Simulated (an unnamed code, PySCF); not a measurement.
The molecule NaMg+, closed-shell singlet (lowest of 2S+1 = 1, 3 at CCSD(T)/def2-TZVPP on PBE0 minima; our sources give no spin for the ground state, which may be another).

Constants: fifth-degree fit in 1/R to seven points, most abundant isotopes. In def2 and cc sets the state is the lowest found near the PBE0 minimum, followed along R. The singlet is held restricted. HF and MP2 rows in def2 and cc sets belong to the determinant that coupled cluster picked by its CCSD energy.

Correlated levels freeze the inner cores; with def2 sets outer-core shells near the valence are correlated too. Rows in 3-21G, 6-31G* carry no dispersion term and start afresh at each structure (6-31G* with six Cartesian d functions). MP2/6-31G* freezes PySCF's default core, which is smaller on s-block atoms.

Codes used: unnamed code (Gaussian basis) for Hartree–Fock, density functionals and correlated methods; PySCF for 3-21G rows, 6-31G* rows. Values without a source in brackets are computed.

| level | r_e (Å) | ω_e (cm⁻¹) | ω_e x_e (cm⁻¹) |
|---|---|---|---|
| HF/3-21G | 3.345 | 139 | 1.1 |
| HF/6-31G* | 3.322 | 142 | 1.1 |
| HF/def2-QZVPP | 3.326 | 140 | 1.1 |
| BP86/6-31G* | 3.245 | [?] | 1.1 |
| B97M-V/def2-TZVPP | 3.229 | 141 | 1.00 |
| MP2/6-31G* | 3.274 | 148 | 1.1 |
| SCS-MP2/def2-TZVPP | 3.252 | 147 | 1.2 |
| CCSD(T)/def2-QZVPP | [?] | [?] | 1.1 |

What belongs in the gaps?


- CCSD(T)/def2-QZVPP, r_e (Å): 3.207
- CCSD(T)/def2-QZVPP, ω_e (cm⁻¹): 156
- BP86/6-31G*, ω_e (cm⁻¹): 143

Doubts at one or more of the structures used: a restricted determinant that unrestricted orbitals would lower (HF/def2-QZVPP, SCS-MP2/def2-TZVPP, CCSD(T)/def2-QZVPP).

The unnamed code is an electronic-structure program.
